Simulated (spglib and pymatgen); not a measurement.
```yaml
crystal:
  lattice:
    - [3.70741, 2.14047, 2.46954]
    - [-3.70741, 2.14047, 2.46954]
    - [0.00000, -4.28095, 2.46954]
  atoms:
    - { symbol: Rb, position: [0.00000, 0.00000, 0.00000] }
    - { symbol: Cr, position: [0.50000, 0.50000, 0.50000] }
    - { symbol: F, position: [0.70188, 0.79393, 0.41894] }
    - { symbol: F, position: [0.29812, 0.20607, 0.58106] }
    - { symbol: F, position: [0.41894, 0.70188, 0.79393] }
    - { symbol: F, position: [0.58106, 0.29812, 0.20607] }
    - { symbol: F, position: [0.79393, 0.41894, 0.70188] }
    - { symbol: F, position: [0.20607, 0.58106, 0.29812] }
```

### Question
Write the same structure as an XYZ file.

### Answer

```xyz
8
Lattice="3.7074 2.1405 2.4695 -3.7074 2.1405 2.4695 0.0000 -4.2809 2.4695" Properties=species:S:1:pos:R:3 pbc="T T T"
Rb     3.7074     2.1405     2.4695
Cr     0.0000     0.0000     3.7043
F     -0.3413     1.4083     4.7286
F      0.3413    -1.4083     2.6801
F     -1.0490    -0.9997     4.7286
F      1.0490     0.9997     2.6801
F      1.3902    -0.4086     4.7286
F     -1.3902     0.4086     2.6801
```

Coordinates from mp-554311 of the Materials Project (computed, not measured). (spglib and pymatgen; tolerance 0.01 Å.)
